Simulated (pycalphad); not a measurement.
Effect of Mg content in Al-Cu-Li-Mg

CALPHAD calculation (pycalphad, COST 507 light-alloy database (1999)), 1 atm. These are 1990s assessments: newer ones move some temperatures and phases. Not assessed as a whole: an extrapolation from subsystems, which can miss ternary compounds. Phase fractions are per mole of atoms.

```tsv
alloy	liquidus (°C)	first solid	solidus (°C)	phases at 252 °C
Al-2.84Cu-0.1449Li-0.5877Mg (wt.%)	?	fcc	?	?
Al-2.842Cu-0.145Li-1.167Mg (wt.%)	647	fcc	569	fcc 0.96, SPHASE 0.03, ALCULI_TB 0.01
Al-2.846Cu-0.1452Li-2.337Mg (wt.%)	641	fcc	550	fcc 0.95, SPHASE 0.05
Al-2.853Cu-0.1456Li-4.687Mg (wt.%)	629	fcc	515	fcc 0.91, TAU 0.07, SPHASE 0.02
```

### Question
Some entries are withheld; supply them.

### Answer

- Al-2.84Cu-0.1449Li-0.5877Mg (wt.%), liquidus (°C): 650
- Al-2.84Cu-0.1449Li-0.5877Mg (wt.%), solidus (°C): 579
- Al-2.84Cu-0.1449Li-0.5877Mg (wt.%), phases at 252 °C: fcc 0.96, ALCULI_TB 0.03, SPHASE 0.01

Database names, with the compositions (at.%) that they take in these runs: ALCULI_TB: Al 60 Cu 32 Li 8; SPHASE: Al 50 Cu 25 Mg 25; TAU: Al 49-52 Mg 39 Cu 9-11.
